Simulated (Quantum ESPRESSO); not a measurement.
```
CELL_PARAMETERS angstrom
      3.98921     0.00000     0.00000
     -1.99460     3.45476     0.00000
      0.00000     0.00000    16.05658
ATOMIC_POSITIONS crystal
  Cs 0.33333 0.66667 0.25000
  Cs 0.66667 0.33333 0.75000
  Lu 0.00000 0.00000 0.50000
  Lu 0.00000 0.00000 0.00000
  S  0.33333 0.66667 0.91088
  S  0.66667 0.33333 0.08912
  S  0.66667 0.33333 0.41088
  S  0.33333 0.66667 0.58912
```
The cell comes from the Materials Project (a computed structure). It is CsLuS2 in P6₃/mmc; whether this form has been observed was not checked. Stability against distortions was not tested. Forces on the atoms reach 0.31 eV/Å at this level. The run has no spin polarisation.

A lattice sum over point charges, one formal value an element (Cs +1, Lu +3, S -2), with no Sternheimer factor, costs far less than a self-consistent run. Taken along the main axis of each site's self-consistent tensor, it gives:

| site | V along that axis, point charges (a.u.) |
|---|---|
| Cs (atoms 1, 2) | -0.015 |
| Lu (atoms 3, 4) | -0.004 |
| S (atoms 5, 6, 7, 8) | -0.003 |

Problem. How do the values of PBE PAW (JTH datasets; density from pw.x of a modified build of Quantum ESPRESSO, gradients reconstructed from it by a script) compare?

Solution. 
| site | Vzz, PAW (a.u.) | PAW over point charges |
|---|---|---|
| Cs | -1.866 | 120 |
| Lu | 0.511 | -120 |
| S | -0.036 | – |
Along that axis the sign differs on Lu.  Cores are frozen. Against all-electron runs on small test molecules, this scheme's |Vzz| missed by −3 % on S. Cs, Lu had no test against all-electron runs. Spin–orbit coupling is left out, a limit on Cs, Lu.
